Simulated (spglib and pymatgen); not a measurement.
Space group F-43m (No. 216); a = b = c = 14.2445 Å, α = β = γ = 90.00°

```json
[
 {"atom": "Pr", "site": "16e", "symmetry": ".3m", "x": "0.1487", "y": "0.1487", "z": "0.1487"},
 {"atom": "Pr", "site": "24f", "symmetry": "2.mm", "x": "0.0000", "y": "0.0000", "z": "0.3068"},
 {"atom": "Pr", "site": "24g", "symmetry": "2.mm", "x": "0.2500", "y": "0.2500", "z": "0.5643"},
 {"atom": "Cd", "site": "16e", "symmetry": ".3m", "x": "0.9205", "y": "0.9205", "z": "0.9205"},
 {"atom": "Pd", "site": "16e", "symmetry": ".3m", "x": "0.3563", "y": "0.3563", "z": "0.3563"}
]
```

**Question.** List the spots of the zero-order Laue zone for the beam along [211].

**Answer.** one of each Friedel pair, out to 0.42 1/Å (kinematic intensities, thin crystal, no double diffraction; above 0.5 % of the strongest):

| hkl | g (1/Å) | d (Å) | I (%) |
|---|---|---|---|
| 1 -1 -1 | 0.122 | 8.224 | 0.9 |
| 0 2 -2 | 0.199 | 5.036 | 0.7 |
| 1 1 -3 | 0.233 | 4.295 | 0.7 |
| 1 -3 1 | 0.233 | 4.295 | 0.7 |
| 2 -2 -2 | 0.243 | 4.112 | 0.7 |
| 2 0 -4 | 0.314 | 3.185 | 1.8 |
| 2 -4 0 | 0.314 | 3.185 | 1.8 |
| 3 -3 -3 | 0.365 | 2.741 | 98 |
| 0 4 -4 | 0.397 | 2.518 | 100 |
| 3 -1 -5 | 0.415 | 2.408 | 6.2 |
| 3 -5 -1 | 0.415 | 2.408 | 6.2 |
| 1 3 -5 | 0.415 | 2.408 | 6.2 |
| 1 -5 3 | 0.415 | 2.408 | 6.2 |

Coordinates from mp-1209682 of the Materials Project (computed, not measured). Worked out with spglib and pymatgen to 0.01 Å.
